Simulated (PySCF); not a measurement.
Gas-phase reaction: 4 B(CH₃)₃ + C₄H₈ (cis-2-butene) → 4 BH + 4 C₄H₁₀ (isobutane)

Method: PySCF energies plus ideal-gas RRHO corrections (1 bar). S°(298 K) at PBE0/def2-TZVP differs from the NASA 1993 table for C₄H₈ (cis-2-butene) (-6 J/mol/K); whether the harmonic model or the table's entry is off was not settled. † marks an energy on the PBE0/def2-TZVP geometry and frequencies. MP2 and CCSD(T) freeze the core. All species are closed-shell singlets. B3LYP is the form with VWN-RPA correlation. Methyl groups turn as free rotors in B(CH₃)₃. MP2 isn't extrapolated to the basis-set limit; its ΔH°(298 K) is 1749.7 kJ in def2-SVP and 1768.4 kJ in def2-TZVPP. CCSD(T) isn't extrapolated to the basis-set limit. The harmonic model lacks anharmonicity and excited electronic states, which grow with temperature; levels with a mode under 35 cm⁻¹ are left out. Internal rotation in C₄H₈ (cis-2-butene), C₄H₁₀ (isobutane) is treated as a harmonic vibration of one conformer, which makes the entropy rough.

| level | ΔE electronic, kJ | ΔH°(298 K), kJ | ΔS°(298 K), J/K | ΔG°(1000 K), kJ |
|---|---|---|---|---|
| B3LYP/def2-TZVP† | 1803 | 1791 | 293 | 1487 |
| CCSD(T)/def2-SVP† | 1622 | 1611 | 293 | 1306 |
| HF/def2-TZVP† | 1592 | 1581 | 293 | 1276 |
| MP2/def2-SVP† | 1761 | 1750 | 293 | 1445 |
| PBE/def2-TZVP† | 1881 | 1869 | 293 | 1564 |
ΔH° is lowest at HF/def2-TZVP† and highest at PBE/def2-TZVP†. No reference value is set beside these.
